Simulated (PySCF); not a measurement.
Gas-phase reaction: 2 WOF₄ + 4 FO → W₂O₆ + 6 F₂

Computed with PySCF (xtb for GFN2) and rigid-rotor harmonic-oscillator thermochemistry at 1 bar. † marks an energy on the PBE0/def2-TZVP geometry and frequencies; other levels use their own. Open shells (unrestricted): FO (multiplicity 2, electronic degeneracy 4); the rest are closed-shell singlets. GFN2 has no spin-polarisation term. Spin-orbit splitting is ignored; it lowers the true energy and changes the entropy of FO. B3LYP is the form with VWN-RPA correlation. W: scalar-relativistic def2 core potential, no spin-orbit coupling. W₂O₆: computed as isolated molecules; such fragments, hydroxides, amides, oligomers or adducts are transient or little studied in the gas. The harmonic model lacks anharmonicity and excited electronic states, which grow with temperature; levels with a mode under 35 cm⁻¹ are left out. Soft modes under 120 cm⁻¹ make the harmonic entropy rough for WOF₄, W₂O₆.

ΔH° and ΔS° at 298 K: B3LYP/def2-TZVP† 1315 kJ, 60 J/K; BLYP/def2-TZVP† 1248 kJ, 60 J/K; GFN2-xTB 1319 kJ, 78 J/K.

**Question.** With the heat capacities included, give log10 K (1 bar) at 600, 800, 1200, 1600, 2000 K from B3LYP/def2-TZVP†, BLYP/def2-TZVP†, GFN2-xTB.

**Answer.** 
```tsv
T (K)	B3LYP/def2-TZVP†	BLYP/def2-TZVP†	GFN2-xTB
600	-111.5	-105.6	-110.7
800	-82.9	-78.6	-82.0
1200	-54.5	-51.6	-53.4
1600	-40.3	-38.1	-39.1
2000	-31.8	-30.0	-30.5
```
